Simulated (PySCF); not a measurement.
Gas-phase reaction: SnH₂Cl₂ + 2 HCl = SnH₄ + 4 Cl

Computed with PySCF (xtb for GFN2) and rigid-rotor harmonic-oscillator thermochemistry at 1 bar. † marks an energy on the PBE0/def2-TZVP geometry and frequencies; other levels use their own. CCSD(T) freezes the core. Open shells (unrestricted): Cl (multiplicity 2, electronic degeneracy 6); the rest are closed-shell singlets. GFN2 has no spin-polarisation term. Spin-orbit splitting is ignored; it lowers the true energy and changes the entropy of Cl. Sn: scalar-relativistic def2 core potential, no spin-orbit coupling. SnH₂Cl₂: computed as isolated molecules; such fragments, hydroxides, amides, oligomers or adducts are transient or little studied in the gas. CCSD(T) isn't extrapolated to the basis-set limit; its ΔH°(298 K) is 890.0 kJ in def2-SVP and 963.8 kJ in def2-TZVPP. The harmonic model lacks anharmonicity and excited electronic states, which grow with temperature; levels with a mode under 35 cm⁻¹ are left out. Soft modes under 120 cm⁻¹ make the harmonic entropy rough for SnH₂Cl₂.

ΔH° and ΔS° at 298 K: CCSD(T)/def2-TZVPP† 964 kJ, 213 J/K; GFN2-xTB 928 kJ, 206 J/K; HF/def2-TZVP† 705 kJ, 213 J/K; PBE0/def2-QZVP† 1007 kJ, 213 J/K.

**Question.** With the heat capacities included, give log10 K (1 bar) at 800, 1000, 1200, 1400, 1600 K from CCSD(T)/def2-TZVPP†, GFN2-xTB, HF/def2-TZVP†, PBE0/def2-QZVP†.

**Answer.** 
```
T (K)  CCSD(T)/def2-TZVPP†  GFN2-xTB  HF/def2-TZVP†  PBE0/def2-QZVP†
-----  -------------------  --------  -------------  ---------------
800                  -51.7     -49.8          -34.8            -54.5
1000                 -39.1     -37.7          -25.5            -41.3
1200                 -30.6     -29.6          -19.3            -32.5
1400                 -24.6     -23.8          -14.9            -26.2
1600                 -20.0     -19.4          -11.5            -21.4
```
